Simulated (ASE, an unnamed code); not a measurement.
One thermal frame of Nb, cell Nb54, held well above this temperature first [in the CHGNet run: it was liquid; mean temperature 3021 K (target 2970 K); density 7.58 g/cm³, volume +13 % from the start crystal's], 2970 K, computed in the unnamed code (plane waves, PAW) at several levels on the same positions and k-sampling (one point, (1/4, 1/4, 1/4)); no spin polarisation or spin-orbit coupling.

The frame comes from MD with CHGNet (ASE). The base level is PBE (cutoff 420 eV), whose static pressure on this k-sampling is -0.4 GPa. On the run's last frame a denser k-mesh moved the forces by 0.045 eV/Å rms, the static pressure by 0.08 GPa and the free energy by 2 meV/atom, which is about how far such values are converged. That check is the base level's. Differences between levels on one k-sampling err less than the absolute values. Cutoffs of the other levels: 500 eV for r2SCAN, the files' default (420 eV for most) otherwise. Volume per atom 20.35 Å³.

```
level   static pressure less the base's (GPa)  rms force change from the base (eV/Å)                                    cost
------  -------------------------------------  -------------------------------------  --------------------------------------
PBE                                         0                                      0                                  (base)
r2SCAN                                    ___                                    ___   about 4 core-minutes (a rough figure)
PBEsol                                    ___                                   0.08                 roughly 70 core-seconds
LDA                                       ___                                    ___  about 70 core-seconds (a rough figure)
```

Q: What belongs in the gaps?

A: 
- r2SCAN, static pressure less the base's (GPa): -1.4
- r2SCAN, rms force change from the base (eV/Å): 0.05
- PBEsol, static pressure less the base's (GPa): -5.0
- LDA, static pressure less the base's (GPa): -8.2
- LDA, rms force change from the base (eV/Å): 0.16

The unnamed code is an electronic-structure program.
